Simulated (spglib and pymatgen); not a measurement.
Space group Cmcm (No. 63); a = 4.124 Å, b = 21.987 Å, c = 9.161 Å, α = β = γ = 90.00°

```
atom  site  symmetry       x       y       z
----  ----  --------  ------  ------  ------
Lu      4c       m2m  0.0000  0.1150  0.7500
Lu      8f       m..  0.0000  0.5833  0.0596
Lu      4c       m2m  0.0000  0.7258  0.2500
Ni      4c       m2m  0.0000  0.0281  0.2500
Ni      8f       m..  0.0000  0.1907  0.0173
Ni      4a     2/m..  0.0000  0.0000  0.0000
Ge      4c       m2m  0.0000  0.4746  0.2500
Ge      4c       m2m  0.0000  0.1364  0.2500
Ge      8f       m..  0.0000  0.3004  0.1028
```

Q: Which lines does a powder of this crystal give with Mo Kα radiation (λ = 0.71073 Å)?

A: Simulated powder pattern, Mo Kα, λ = 0.71073 Å (kinematic, ideal powder, no thermal factors, no anomalous dispersion; the 30 strongest lines at most, above 1 %, up to 2θ = 45°):

```
2θ (°)  I/Imax (%)             hkl
------  ----------  --------------
11.00           16           (111)
13.45           24           (112)
13.87           11           (023)
15.30           35           (043)
16.25          100           (152)
16.35           51           (170)
16.76          9.7           (113)
16.95           45           (171)
17.35           25           (082)
17.43          9.6           (063)
17.57           50           (133)
17.85           17           (004)
18.60           10        (0 10 0)
19.85           50           (200)
20.53          8.1           (114)
22.81          9.5  (0 12 1)+(260)
24.11           11        (0 12 2)
24.30          8.3     (223)+(174)
24.58          7.8           (115)
25.16           19           (243)
26.25           12  (1 13 0)+(155)
26.48           16           (282)
26.51          8.0        (1 11 3)
26.82           11           (204)
27.83           16           (175)
31.42          9.6  (2 12 2)+(350)
31.66          9.5           (176)
31.93          8.1        (1 13 4)
32.73           13           (352)
33.43          7.7           (333)
```

The structure is the DFT-relaxed one (GGA, GGA+U or r2SCAN) of Materials Project entry mp-568851. (spglib and pymatgen; tolerance 0.01 Å.)
